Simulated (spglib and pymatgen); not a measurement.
```cif
data_Cs4Cu12Dy8S20
_chemical_formula_sum 'Cs4 Dy8 Cu12 S20'
_space_group_name_H-M_alt 'Cmcm'
_space_group_IT_number 63
_space_group_name_Hall '-C 2c 2'
_cell_length_a 3.97839
_cell_length_b 14.08629
_cell_length_c 16.88658
_cell_angle_alpha 90.000
_cell_angle_beta 90.000
_cell_angle_gamma 90.000
loop_
_atom_site_label
_atom_site_type_symbol
_atom_site_symmetry_multiplicity
_atom_site_Wyckoff_symbol
_atom_site_fract_x
_atom_site_fract_y
_atom_site_fract_z
_atom_site_occupancy
Cs1 Cs 4 c 0.00000 0.06480 0.25000 1
Dy1 Dy 8 f 0.00000 0.19218 0.59098 1
Cu1 Cu 4 c 0.00000 0.34288 0.25000 1
Cu2 Cu 8 f 0.00000 0.58372 0.03601 1
S1 S 4 c 0.00000 0.22928 0.75000 1
S2 S 8 f 0.00000 0.43799 0.10713 1
S3 S 8 f 0.00000 0.16986 0.06841 1
```

### Question
How many optical modes are there at Γ, of which symmetry, and which show in IR and Raman spectra?

### Answer
Point group mmm, 22 atoms in the primitive cell, 66 modes. Γ = 11Ag + 7B1g + 4B2g + 11B3g + 4Au + 11B1u + 11B2u + 7B3u. Acoustic: B1u + B2u + B3u. IR active: 10B1u + 10B2u + 6B3u. Raman active: 11Ag + 7B1g + 4B2g + 11B3g. Silent: 4Au. (Labels as in phonopy's character tables, standard setting.)

### Question
Which tensor components does the point group allow?

### Answer
| Quantity | Result |
|---|---|
| Point group | mmm |
| Centre of inversion | yes |
| Chiral (Sohncke) group | no |
| Spontaneous polarisation | forbidden |
| Dielectric tensor | 3 independent; non-zero ε11, ε22, ε33 |
| Piezoelectric tensor | all zero |
| Elastic tensor | 9 independent; non-zero C11, C12, C13, C22, C23, C33, C44, C55, C66 |

(Cartesian frame: a along x, b in the xy plane; Voigt indices.)

Structure: Materials Project mp-1190785, relaxed with DFT. Analysis: spglib and pymatgen, 0.01 Å.
